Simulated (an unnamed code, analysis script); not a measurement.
**Free-standing square V monolayer, spacing 2.841 Å: exchange couplings from spin spirals, by hand**

Spin spirals of a free-standing square V monolayer, spacing 2.841 Å were computed at several wavevectors. Derive the leading couplings by hand from a few of them, and predict one that is withheld.

Method: PBE, PAW set soft_1, in the unnamed code.

### Step 1. The structure

The cell holds 1 atom: 1 V. Cell: a = 2.841 Å, b = 2.841 Å, c = 14.000 Å, α = 90.0°, β = 90.0°, γ = 90.0°. An idealised lattice of chosen spacing, in vacuum. Vacuum lies along c.

### Step 2. One of the runs

Contents of input.yaml:

```yaml
crystal:
  lattice:
    - [2.841, 0.0, 0.0]
    - [0.0, 2.841, 0.0]
    - [0.0, 0.0, 14.0]
  atoms:
    - { symbol: V, position: [0.0, 0.0, 0.5], spin: 2.57, spin_axis: [1.0, 0.0, 0.0] }
kpoints:
  mp_grid: { grid: [20, 20, 1] }
hamiltonian:
  xc: pbe
  pseudopotentials: { kind: paw, paw: { folder: soft_1 } }
scf:
  occupations: { method: fermi_dirac, width: 0.1 }
  max_iter: 120
  convergence: { dr2_threshold: 1.0e-08 }
  lower_state_search: "off"
basis:
  ecutwfc: 420.0
magnetization:
  noncollinear: true
  spin_spiral: { q: [0.5, 0.5, 0.0] }
checkpoint:
  read: start
```

Started as:

```
> dft run input.yaml --threads 1 --pin off --max-ram 2048MiB --backend cpu --events-out ev --progress --plain --runs-dir out
```

Numbers of over 12 decimals in the logs are rounded to 6 here.

What it wrote:

```text
Warning: checkpoint.read: spin treatment differs: saved collinear, current noncollinear; the saved charge density seeds this run and the saved magnetisation is carried along the axis that this deck's starting moments share; the saved density holds an absolute magnetisation of 3.2e0 μB; saved orbitals and DFT+U occupations are not carried; the saved PAW projector densities are carried along that axis
[...]
E_nonlocal   = 86.692939
  E_hartree    = 2194.472981
  E_xc         = -110.776223
  E_vxc        = -139.639498  (∫ρ·V_xc dr)
  E_paw        = -1128.080191  (= ΣΔE_a)
  E_vpaw       = -215.771077  (= ΣTr[D̂ρ^β])
  E_aug_tail   = 0.001031  (compensation charges beyond the density's cutoff)
  E_ewald      = 539.712884
  E_smearing   = -0.095336  (= −TS)
  E_closure    = 0.000000  (closes the sum)
  Σ components = -2909.528729   (vs F -2909.528729, Δ=0.00e0)
[key lines of the parts left out:]
SCF converged after 13 iterations
Magnetization: |M| = 2.0787 μB,  M = (+2.0787, +0.0000, +0.0000) μB
Free energy (F): -2909.528729 eV
Fermi energy:    -1.269742 eV
```

It took 89 s on 1 thread of Arm Neoverse V1, shared host; peak memory 0.81 GiB.

### Step 3. The energies

All runs are this input with another q; energies count from q = 0, for the one V atom of the cell, with the moments at 90° to the axis. The moment in the atom's sphere stays within 7 % of 2.57 μB.

| q (reciprocal lattice) | E(q) − E(0) (meV) |
| --- | --- |
| (0, 0.2, 0) | -43.51 |
| (0, 0.5, 0) | -101.85 |
| (0.2, 0.5, 0) | -95.18 |
| (0.5, 0.5, 0) | -19.53 |
| (0.3, 0.3, 0) | -89.39 |
| (0.2, 0.2, 0) | ? |

Wanted: the energy at q = (0.2, 0.2, 0).

### Step 4. The model

With E = −Σ J_ij e_i·e_j over ordered pairs of unit vectors, a spiral of cone angle θ has e_i·e_j = cos²θ + sin²θ cos(2π q·n) for atoms a lattice vector n apart. So E(q) − E(0) = sin²θ Σ_shells J_s c_s(q), with c_s(q) = Σ_n [1 − cos(2π q·n)] over the vectors of shell s; here sin²θ = 1.

The nearest 3 shells of V: 4 atoms at 2.84 Å, 4 atoms at 4.02 Å and 4 atoms at 5.68 Å.

| q | c_1 | c_2 | c_3 |
| --- | --- | --- | --- |
| (0, 0.2, 0) | 1.382 | 2.764 | 3.618 |
| (0, 0.5, 0) | 4 | 8 | 0 |
| (0.2, 0.5, 0) | 5.382 | 5.236 | 3.618 |
| (0.5, 0.5, 0) | 8 | 0 | 0 |
| (0.3, 0.3, 0) | 5.236 | 3.618 | 7.236 |
| (0.2, 0.2, 0) | 2.764 | 3.618 | 7.236 |

### Step 5. Solving for the couplings

3 wavevectors fix 3 couplings:

- 4 J_1 + 8 J_2 + 0 J_3 = -101.85 meV, at q = (0, 0.5, 0)
- 8 J_1 + 0 J_2 + 0 J_3 = -19.53 meV, at q = (0.5, 0.5, 0)
- 5.236 J_1 + 3.618 J_2 + 7.236 J_3 = -89.39 meV, at q = (0.3, 0.3, 0)

The solution is J_1 = -2.44 meV, J_2 = -11.5 meV and J_3 = -4.83 meV. The other points test it:

| q | from the model (meV) | computed (meV) |
| --- | --- | --- |
| (0, 0.2, 0) | -52.67 | -43.51 |
| (0.2, 0.5, 0) | -90.89 | -95.18 |

At the withheld point, 2.764 × (-2.44) + 3.618 × (-11.5) + 7.236 × (-4.83) = -83.4 meV.

### Step 6. An ordering temperature

In mean field, classical unit spins order at k_BT = (2/3) J(q*), where J(q) = J(0) − Σ J_s c_s(q) and q* makes it largest. Here J(0) = 4 × (-2.44) + 4 × (-11.5) + 4 × (-4.83) = -75.1 meV. On a grid of twelfths the sum Σ J_s c_s is lowest, -102 meV, at q* = (0, 0.5, 0) (or a point equivalent to it), so J(q*) = 26.72 meV. T = 2 × 26.72 / (3 × 0.08617) = 207 K.

### Step 7. Results

| Quantity | Value |
| --- | --- |
| predicted at the withheld point | -83.4 meV |
| computed there | -62.2 meV |
| J_1 | -2.44 meV |
| J_2 | -11.5 meV |
| J_3 | -4.83 meV |
| mean-field temperature by hand | 207 K |

The model predicts -83.4 meV at the withheld point, and the run gave -62.2 meV, a miss of 21 % of the energy range, so the prediction fails. The points that fix the couplings were chosen among well-conditioned sets, weighing the miss at the visible test points against simple coefficients; there 3 shells miss by up to 9.2 meV, 9.0 % of the range. That is too much: this solution does not describe the spirals, and its couplings and temperature are no more than a scale. A least-squares fit of 3 shells to the points with a result, r.m.s. miss 7.0 meV, gives J_1 = -3.07, J_2 = -11.5 and J_3 = -3.13 meV and 260 K. In a sheet or chain isotropic couplings give no order above 0 K, so this temperature is only a scale. No spin–orbit coupling is included. Energies are free energies at a smearing of 0.1 eV, and with partly filled levels differences shift, at times strongly, as the smearing goes to zero. The cell was taken as built, with atoms unrelaxed. In doubt: the program's search for lower states was switched off, so a lower magnetic state than those reached may exist.

[Logs and program files are shortened in this print: banners, set-up blocks, solver, clock and traceback lines can be left out without a mark of their own.]

[Logs are printed without paths, hosts, clocks, repeated set-up lines and the standing remarks that a program may print on its own settings, such as how far it seeks lower states.]

[Hosts, paths, dates, database ids (printed as entryN), source tags and the programs' standing remarks are cut or masked in the printed files.]
